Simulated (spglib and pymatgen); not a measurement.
DyCdCu: a form to analyse

Space group P-62m (No. 189); a = 7.404 Å, b = 7.404 Å, c = 3.881 Å, α = 90.00°, β = 90.00°, γ = 120.00°

| atom | site | symmetry | x | y | z |
|---|---|---|---|---|---|
| Dy | 3g | m2m | 0.5876 | 0.5876 | 0.5000 |
| Cd | 3f | m2m | 0.2501 | 0.2501 | 0.0000 |
| Cu | 2c | -6.. | 0.3333 | 0.6667 | 0.0000 |
| Cu | 1b | -62m | 0.0000 | 0.0000 | 0.5000 |

Question: Compute the powder pattern for Cu Kα radiation (λ = 1.54184 Å).

Answer: Simulated powder pattern, Cu Kα, λ = 1.54184 Å (kinematic, ideal powder, no thermal factors, no anomalous dispersion; the 30 strongest lines at most, above 1 %, up to 2θ = 90°):

| 2θ (°) | d (Å) | I/Imax (%) | hkl |
|---|---|---|---|
| 24.04 | 3.702 | 6.4 | (1 1 -2 0) |
| 26.85 | 3.320 | 4.4 | (1 0 -1 1) |
| 27.83 | 3.206 | 9.2 | (2 0 -2 0) |
| 33.45 | 2.679 | 100 | (1 1 -2 1) |
| 36.35 | 2.472 | 79 | (2 0 -2 1) |
| 37.10 | 2.423 | 54 | (2 1 -3 0) |
| 42.29 | 2.137 | 21 | (3 0 -3 0) |
| 44.05 | 2.056 | 12 | (2 1 -3 1) |
| 46.82 | 1.940 | 22 | (0002) |
| 51.38 | 1.778 | 14 | (3 1 -4 0) |
| 54.96 | 1.671 | 2.6 | (2 2 -4 1) |
| 55.35 | 1.660 | 2.9 | (2 0 -2 2) |
| 56.96 | 1.617 | 25 | (3 1 -4 1) |
| 57.49 | 1.603 | 3.1 | (4 0 -4 0) |
| 61.19 | 1.515 | 25 | (2 1 -3 2) |
| 62.71 | 1.482 | 2.7 | (4 0 -4 1) |
| 64.91 | 1.437 | 11 | (3 0 -3 2) |
| 66.87 | 1.399 | 2.6 | (4 1 -5 0) |
| 68.18 | 1.375 | 24 | (3 2 -5 1) |
| 71.71 | 1.316 | 5.4 | (4 1 -5 1) |
| 72.04 | 1.311 | 11 | (3 1 -4 2) |
| 73.91 | 1.282 | 5.2 | (5 0 -5 0) |
| 77.19 | 1.236 | 2.5 | (4 0 -4 2) |
| 77.33 | 1.234 | 3.8 | (3 3 -6 0) |
| 78.29 | 1.221 | 8.4 | (1 1 -2 3) |
| 78.57 | 1.218 | 6.2 | (5 0 -5 1) |
| 79.02 | 1.212 | 4.7 | (4 2 -6 0) |
| 79.98 | 1.200 | 7.6 | (2 0 -2 3) |
| 83.60 | 1.157 | 4.3 | (4 2 -6 1) |
| 88.58 | 1.104 | 5.0 | (5 1 -6 1) |

The structure is the DFT-relaxed one (GGA, GGA+U or r2SCAN) of Materials Project entry mp-1078853. By spglib and pymatgen, symprec 0.01 Å.
